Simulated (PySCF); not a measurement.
Gas-phase reaction: 2 BCl3.NH3 + 3 B = 2 HBNH + BCl2 + 2 BHCl2

Method: PySCF energies plus ideal-gas RRHO corrections (1 bar). † marks an energy on the PBE0/def2-TZVP geometry and frequencies; other levels use their own. CCSD(T) freezes the core. 6-31G* has spherical d functions here. Open shells (unrestricted): B (multiplicity 2, electronic degeneracy 6), BCl2 (multiplicity 2); the rest are closed-shell singlets. Spin-orbit splitting is ignored; it lowers the true energy and changes the entropy of B. B3LYP is the form with VWN-RPA correlation. Adducts (BCl3.NH3) have no counterpoise correction, and HF, PBE, BLYP, B3LYP and PBE0 lack dispersion. BCl3.NH3, HBNH: computed as isolated molecules; such fragments, hydroxides, amides, oligomers or adducts are transient or little studied in the gas. CCSD(T) isn't extrapolated to the basis-set limit; its ΔH°(298 K) is -1045.1 kJ in def2-SVP and -1009.6 kJ in def2-TZVPP. The harmonic model lacks anharmonicity and excited electronic states, which grow with temperature; levels with a mode under 35 cm⁻¹ are left out. Internal rotation in BCl3.NH3 is treated as a harmonic vibration of one conformer, which makes the entropy rough.

```json
[
 {"level": "B3LYP/6-31G*", "ΔE electronic, kJ": "-1098", "ΔH°(298 K), kJ": "-1132", "ΔS°(298 K), J/K": "104", "ΔG°(2000 K), kJ": "-1301"},
 {"level": "BLYP/def2-TZVP†", "ΔE electronic, kJ": "-1164", "ΔH°(298 K), kJ": "-1199", "ΔS°(298 K), J/K": "104", "ΔG°(2000 K), kJ": "-1367"},
 {"level": "CCSD(T)/def2-SVP†", "ΔE electronic, kJ": "-1011", "ΔH°(298 K), kJ": "-1045", "ΔS°(298 K), J/K": "104", "ΔG°(2000 K), kJ": "-1214"},
 {"level": "HF/6-31G*", "ΔE electronic, kJ": "-890", "ΔH°(298 K), kJ": "-927", "ΔS°(298 K), J/K": "106", "ΔG°(2000 K), kJ": "-1100"},
 {"level": "PBE/def2-TZVP†", "ΔE electronic, kJ": "-1130", "ΔH°(298 K), kJ": "-1165", "ΔS°(298 K), J/K": "104", "ΔG°(2000 K), kJ": "-1334"},
 {"level": "PBE0/def2-TZVP", "ΔE electronic, kJ": "-1069", "ΔH°(298 K), kJ": "-1103", "ΔS°(298 K), J/K": "104", "ΔG°(2000 K), kJ": "-1272"},
 {"level": "LDA/def2-TZVP†", "ΔE electronic, kJ": "-1151", "ΔH°(298 K), kJ": "-1186", "ΔS°(298 K), J/K": "104", "ΔG°(2000 K), kJ": "-1354"},
 {"level": "ωB97M-V/def2-TZVP†", "ΔE electronic, kJ": "-1039", "ΔH°(298 K), kJ": "-1074", "ΔS°(298 K), J/K": "104", "ΔG°(2000 K), kJ": "-1242"}
]
```
ΔH° is lowest at BLYP/def2-TZVP† and highest at HF/6-31G*. No reference value is set beside these.
